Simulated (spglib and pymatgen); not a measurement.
Space group P2₁3 (No. 198); a = 6.631 Å, b = 6.631 Å, c = 6.631 Å, α = 90.00°, β = 90.00°, γ = 90.00°

```json
[
 {"atom": "Sr", "site": "4a", "symmetry": ".3.", "x": "0.1331", "y": "0.1331", "z": "0.1331"},
 {"atom": "Ge", "site": "4a", "symmetry": ".3.", "x": "0.8354", "y": "0.8354", "z": "0.8354"},
 {"atom": "Pt", "site": "4a", "symmetry": ".3.", "x": "0.4162", "y": "0.4162", "z": "0.4162"}
]
```

All Ge atoms are moved by 0.15 Å along [100], the rest is kept.

**Question.** Which space group has the crystal after this change?

**Answer.** Monoclinic, point group 2 (order 2, from 12), Pearson symbol mP12. (No energy is implied.) Sites in one of the equivalent settings:

Space group P2₁ (No. 4); a = b = c = 6.6313 Å, α = β = γ = 90.00°

```csv
atom,site,symmetry,x,y,z
Sr,2a,1,0.1169,0.3669,0.8669
Sr,2a,1,0.6169,0.6331,0.6331
Ge,2a,1,0.0854,0.8128,0.6646
Ge,2a,1,0.4146,0.6420,0.1646
Pt,2a,1,0.3338,0.9162,0.9162
Pt,2a,1,0.1662,0.5838,0.4162
```

The structure is the DFT-relaxed one (GGA, GGA+U or r2SCAN) of Materials Project entry mp-21164. (spglib and pymatgen; tolerance 0.01 Å.)
